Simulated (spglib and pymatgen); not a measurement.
Space group Cmcm (No. 63); a = 6.560 Å, b = 11.411 Å, c = 6.883 Å, α = 90.00°, β = 90.00°, γ = 90.00°

| atom | site | symmetry | x | y | z |
|---|---|---|---|---|---|
| K | 8f | m.. | 0.0000 | 0.3447 | 0.0001 |
| Zr | 4c | m2m | 0.0000 | 0.0517 | 0.7500 |
| F | 8f | m.. | 0.0000 | 0.1007 | 0.0476 |
| F | 8g | ..m | 0.3089 | 0.3004 | 0.2500 |
| F | 8g | ..m | 0.2936 | 0.0091 | 0.2500 |

Question: List all atoms of the conventional cell.

Answer: 36 atoms, in fractional coordinates:

```json
[
 {"atom": "K", "x": "0.0000", "y": "0.3447", "z": "0.0000"},
 {"atom": "K", "x": "0.0000", "y": "0.3447", "z": "0.5000"},
 {"atom": "K", "x": "0.0000", "y": "0.6553", "z": "0.0000"},
 {"atom": "K", "x": "0.0000", "y": "0.6553", "z": "0.5000"},
 {"atom": "K", "x": "0.5000", "y": "0.1553", "z": "0.0000"},
 {"atom": "K", "x": "0.5000", "y": "0.1553", "z": "0.5000"},
 {"atom": "K", "x": "0.5000", "y": "0.8447", "z": "0.0000"},
 {"atom": "K", "x": "0.5000", "y": "0.8447", "z": "0.5000"},
 {"atom": "Zr", "x": "0.0000", "y": "0.0517", "z": "0.7500"},
 {"atom": "Zr", "x": "0.0000", "y": "0.9483", "z": "0.2500"},
 {"atom": "Zr", "x": "0.5000", "y": "0.4483", "z": "0.2500"},
 {"atom": "Zr", "x": "0.5000", "y": "0.5517", "z": "0.7500"},
 {"atom": "F", "x": "0.0000", "y": "0.1007", "z": "0.0476"},
 {"atom": "F", "x": "0.0000", "y": "0.1007", "z": "0.4524"},
 {"atom": "F", "x": "0.0000", "y": "0.8993", "z": "0.5476"},
 {"atom": "F", "x": "0.0000", "y": "0.8993", "z": "0.9524"},
 {"atom": "F", "x": "0.5000", "y": "0.3993", "z": "0.5476"},
 {"atom": "F", "x": "0.5000", "y": "0.3993", "z": "0.9524"},
 {"atom": "F", "x": "0.5000", "y": "0.6007", "z": "0.0476"},
 {"atom": "F", "x": "0.5000", "y": "0.6007", "z": "0.4524"},
 {"atom": "F", "x": "0.1911", "y": "0.1996", "z": "0.7500"},
 {"atom": "F", "x": "0.1911", "y": "0.8004", "z": "0.2500"},
 {"atom": "F", "x": "0.3089", "y": "0.3004", "z": "0.2500"},
 {"atom": "F", "x": "0.3089", "y": "0.6996", "z": "0.7500"},
 {"atom": "F", "x": "0.6911", "y": "0.3004", "z": "0.2500"},
 {"atom": "F", "x": "0.6911", "y": "0.6996", "z": "0.7500"},
 {"atom": "F", "x": "0.8089", "y": "0.1996", "z": "0.7500"},
 {"atom": "F", "x": "0.8089", "y": "0.8004", "z": "0.2500"},
 {"atom": "F", "x": "0.2064", "y": "0.4909", "z": "0.7500"},
 {"atom": "F", "x": "0.2064", "y": "0.5091", "z": "0.2500"},
 {"atom": "F", "x": "0.2936", "y": "0.0091", "z": "0.2500"},
 {"atom": "F", "x": "0.2936", "y": "0.9909", "z": "0.7500"},
 {"atom": "F", "x": "0.7064", "y": "0.0091", "z": "0.2500"},
 {"atom": "F", "x": "0.7064", "y": "0.9909", "z": "0.7500"},
 {"atom": "F", "x": "0.7936", "y": "0.4909", "z": "0.7500"},
 {"atom": "F", "x": "0.7936", "y": "0.5091", "z": "0.2500"}
]
```

The structure is the DFT-relaxed one (GGA, GGA+U or r2SCAN) of Materials Project entry mp-13596. Worked out with spglib and pymatgen to 0.01 Å.
